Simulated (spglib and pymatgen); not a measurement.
```cif
data_Ga6Mg6Na6O72S18
_chemical_formula_sum 'Na6 Mg6 Ga6 S18 O72'
_space_group_name_H-M_alt 'R3c :H'
_space_group_IT_number 161
_space_group_name_Hall 'R 3 -2"c'
_cell_length_a 8.53918
_cell_length_b 8.53918
_cell_length_c 22.30267
_cell_angle_alpha 90.000
_cell_angle_beta 90.000
_cell_angle_gamma 120.000
loop_
_atom_site_label
_atom_site_type_symbol
_atom_site_symmetry_multiplicity
_atom_site_Wyckoff_symbol
_atom_site_fract_x
_atom_site_fract_y
_atom_site_fract_z
_atom_site_occupancy
Na1 Na 6 a 0.00000 0.00000 0.49890 1
Mg1 Mg 6 a 0.00000 0.00000 0.35230 1
Ga1 Ga 6 a 0.00000 0.00000 0.15020 1
S1 S 18 b 0.00363 0.29417 0.25087 1
O1 O 18 b 0.20643 0.02157 0.30377 1
O2 O 18 b 0.03627 0.21533 0.19503 1
O3 O 18 b 0.17810 0.19530 0.41030 1
O4 O 18 b 0.18900 0.16300 0.08930 1
```

Q: Compute the powder pattern for Co Kα radiation (λ = 1.79026 Å).

A: Simulated powder pattern, Co Kα, λ = 1.79026 Å (kinematic, ideal powder, no thermal factors, no anomalous dispersion; the 30 strongest lines at most, above 1 %, up to 2θ = 90°):

```
2θ (°)  I/Imax (%)                      hkl
------  ----------  -----------------------
16.70           31               (0 1 -1 2)
23.20           18               (1 0 -1 4)
24.20           20               (1 1 -2 0)
27.87          3.3                   (0006)
27.98          100               (1 1 -2 3)
29.55          5.1               (2 0 -2 2)
33.77           20               (0 2 -2 4)
37.24           48               (1 1 -2 6)
37.66           11               (2 1 -3 1)
38.56          6.6               (1 2 -3 2)
42.58           17               (3 0 -3 0)
49.37          5.1               (1 1 -2 9)
51.66          3.6    (0 3 -3 6)+(3 0 -3 6)
53.94          8.4               (1 2 -3 8)
57.58          3.4               (0 0 0 12)
57.83           18               (2 2 -4 6)
58.78          3.2               (0 4 -4 2)
61.79          8.6              (2 1 -3 10)
62.54          4.5               (1 3 -4 7)
65.61          4.3               (3 1 -4 8)
66.94          3.6               (3 2 -5 4)
67.38           11               (4 1 -5 0)
69.17          3.2    (4 1 -5 3)+(1 4 -5 3)
72.73          4.8              (1 3 -4 10)
74.20          4.7  (0 3 -3 12)+(3 0 -3 12)
74.42          8.7    (4 1 -5 6)+(1 4 -5 6)
75.44          3.8              (2 0 -2 14)
79.21          3.1              (1 1 -2 15)
80.59          2.7              (1 2 -3 14)
87.70          3.9               (5 1 -6 4)
```

Coordinates from mp-2714113 of the Materials Project (computed, not measured). Analysis: spglib and pymatgen, 0.01 Å.
